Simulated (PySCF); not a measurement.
CH5AlAsF. Atoms are numbered in the order given.

```xyz
9

Al    -0.9481     0.2787     0.2670
As     1.2919    -0.4524    -0.3538
H      1.7572    -0.3099     1.0970
H      1.6797     0.9885    -0.7014
F     -1.6167    -0.4872     1.5988
C     -2.0543     1.5779    -0.6721
H     -3.0524     1.1598    -0.8876
H     -1.6064     1.9150    -1.6205
H     -2.2108     2.4687    -0.0384
```
Charge 0, spin multiplicity 1.

Geometry: B3LYP-D3(BJ)/def2-SVP. The structure was generated by enumeration; whether it is a known compound was not checked.

Level of theory: PBE/def2-TZVP (PySCF).

ESP charges are fitted to the potential on shells at 1.4 to 2.0 van der Waals radii. Atomic charges (e):

```csv
atom,Löwdin,Mulliken,ESP fit,meta-Löwdin,IAO
Al1,-0.10,0.56,0.81,0.92,1.04
As2,0.15,-0.26,-0.22,-0.21,-0.17
H3,0.02,0.08,0.03,0.03,0.01
H4,0.02,0.07,0.01,0.02,0.00
F5,-0.02,-0.32,-0.41,-0.51,-0.55
C6,-0.50,-0.56,-0.70,-0.66,-0.83
H7,0.15,0.15,0.18,0.14,0.17
H8,0.14,0.14,0.14,0.14,0.16
H9,0.15,0.14,0.16,0.14,0.17
```
